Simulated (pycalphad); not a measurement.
Source of the numbers: pycalphad with the COST 507 light-alloy database (1999); pressure 1 atm. The database dates from 1999; later assessments differ in places, in temperatures and in the compounds included. Phase fractions are per mole of atoms.

Task: Give the equilibrium state of Al-36.6Sn (wt.%) at 307 °C.

Result: fcc, fraction 0.878, with 0.07 Sn wt.%; liquid, fraction 0.122, with 98.9 Sn wt.%.

Task: Give the equilibrium state of Al-36.6Sn (wt.%) at 107 °C.

Result: 
```
T = 380.00 K, P = 101325 Pa, N = 1 mol of atoms
G = -12022 J/mol, H = 2072 J/mol, S = 37.09 J/(mol K)  (SER reference)
chemical potentials (J/mol): Al -11009, Sn -19736
phase             fraction      x(Al)      x(Sn)
FCC_A1              0.8838     1.0000   7.87e-07
BCT_A5              0.1162     0.0015     0.9985
```

FCC_A1 is fcc; BCT_A5 is bct (Sn).
